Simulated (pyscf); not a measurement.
PySCF, gas phase, ωB97X-D3(BJ)/def2-SVP geometries. MP2 and CC: frozen core, UHF for open shells. ΔMP2 is the change of the MP2 total energy from the triple- to the quadruple-zeta basis.

SMILES: C(Cl)(Cl)=C
```xyz
6

C      1.3091    -0.0323    -0.2949
C      0.5029    -0.4549     0.6750
Cl     0.7208    -0.0194     2.3309
Cl    -0.8509    -1.4858     0.3854
H      1.1290    -0.3359    -1.3277
H      2.1528     0.6192    -0.0606
```
Charge 0, spin multiplicity 1.

How much does it cost (ΔH, 298 K, CCSD(T)/def2-TZVPP + ΔMP2(QZVPP)) to split H₂C=C(Cl)–Cl at its C–Cl bond into H₂C=C•–Cl + Cl•?

C–Cl to H₂C=C•–Cl + Cl•: 89.9 kcal/mol. The radicals are drawn with the spin at the cut bond; how far it spreads was not checked. Other isomers of H₂C=C•–Cl were not searched in full and may lie lower. The CCSD(T) − MP2 part came from the unnamed code, without density fitting, on the same reference. A UHF reference is spin-contaminated (<S²> up to 0.98), which harms MP2 most. Left out: the spin-orbit lowering of Cl.
